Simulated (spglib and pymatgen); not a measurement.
## LuNiO3: one structure

```yaml
crystal:
  lattice:
    - [5.13520, 0.00000, 0.00000]
    - [0.00000, 5.52409, 0.00000]
    - [-5.10768, 0.00000, 7.38455]
  atoms:
    - { symbol: Lu, position: [0.72657, 0.57899, 0.24874] }
    - { symbol: Lu, position: [0.27343, 0.42101, 0.75126] }
    - { symbol: Lu, position: [0.27343, 0.07899, 0.25126] }
    - { symbol: Lu, position: [0.72657, 0.92101, 0.74874] }
    - { symbol: Ni, position: [0.50000, 0.50000, 0.50000] }
    - { symbol: Ni, position: [0.50000, 0.00000, 0.00000] }
    - { symbol: Ni, position: [0.00000, 0.50000, 0.00000] }
    - { symbol: Ni, position: [0.00000, 0.00000, 0.50000] }
    - { symbol: O, position: [0.87100, 0.95952, 0.25528] }
    - { symbol: O, position: [0.12900, 0.04048, 0.74472] }
    - { symbol: O, position: [0.12900, 0.45952, 0.24472] }
    - { symbol: O, position: [0.87100, 0.54048, 0.75528] }
    - { symbol: O, position: [0.63946, 0.81386, 0.44485] }
    - { symbol: O, position: [0.36054, 0.18614, 0.55515] }
    - { symbol: O, position: [0.36054, 0.31386, 0.05515] }
    - { symbol: O, position: [0.63946, 0.68614, 0.94485] }
    - { symbol: O, position: [0.24346, 0.69852, 0.55962] }
    - { symbol: O, position: [0.75654, 0.30148, 0.44038] }
    - { symbol: O, position: [0.75654, 0.19852, 0.94038] }
    - { symbol: O, position: [0.24346, 0.80148, 0.05962] }
```

Task: What is the symmetry of this crystal? Give space group, standard cell and sites.

Result: Monoclinic, point group 2/m, Pearson symbol mP20; the primitive cell holds 20 atoms. Sites, in one of the equivalent choices of origin:

Space group P2₁/c (No. 14); a = 5.1352 Å, b = 5.5241 Å, c = 8.9789 Å, α = 90.00°, β = 124.67°, γ = 90.00°

| atom | site | symmetry | x | y | z |
|---|---|---|---|---|---|
| Lu | 4e | 1 | 0.2734 | 0.0790 | 0.2513 |
| Ni | 2b | -1 | 0.5000 | 0.5000 | 0.5000 |
| Ni | 2c | -1 | 0.0000 | 0.0000 | 0.5000 |
| O | 4e | 1 | 0.1290 | 0.4595 | 0.2447 |
| O | 4e | 1 | 0.3605 | 0.3139 | 0.0551 |
| O | 4e | 1 | 0.2435 | 0.8015 | 0.0596 |

Structure: Materials Project mp-1105866, relaxed with DFT. Analysis: spglib and pymatgen, 0.01 Å.
